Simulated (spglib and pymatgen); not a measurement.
A powder of BaNi9As5 is hexagonal.

Simulated powder pattern, Cu Kα, λ = 1.54184 Å (kinematic, ideal powder, no thermal factors, no anomalous dispersion; the 18 strongest lines at most, above 1 %, up to 2θ = 90°):

```
2θ (°)  I/Imax (%)
------  ----------
15.27           17
30.82           15
31.09          100
31.86           13
34.81           80
35.54           42
43.21           11
44.94           40
47.72           25
48.10           69
48.67           18
49.88           34
51.31           15
51.47          9.8
53.00           60
54.81           52
77.25           13
81.43           11
```

### Question
Assign Miller indices and find the cell.

### Answer
Centring P, a = b = 6.699 Å, c = 11.225 Å, α = β = 90.00°, γ = 120.00°. Lines: 15.27° (1 0 -1 0), 30.82° (2 0 -2 0), 31.09° (1 1 -2 2), 31.86° (2 0 -2 1), 34.81° (2 0 -2 2), 35.54° (1 0 -1 4), 43.21° (1 0 -1 5), 44.94° (2 0 -2 4), 47.72° (3 0 -3 1), 48.10° (2 1 -3 3), 48.67° (0006), 49.88° (3 0 -3 2), 51.31° (1 0 -1 6), 51.47° (2 0 -2 5), 53.00° (2 1 -3 4), 54.81° (2 2 -4 0), 77.25° (4 1 -5 2), 81.43° (2 1 -3 8). The structure behind the pattern has space group P6₃/mmc (No. 194); the lines alone need not fix it.

Structure: Materials Project mp-540991, relaxed with DFT. (spglib and pymatgen; tolerance 0.01 Å.)
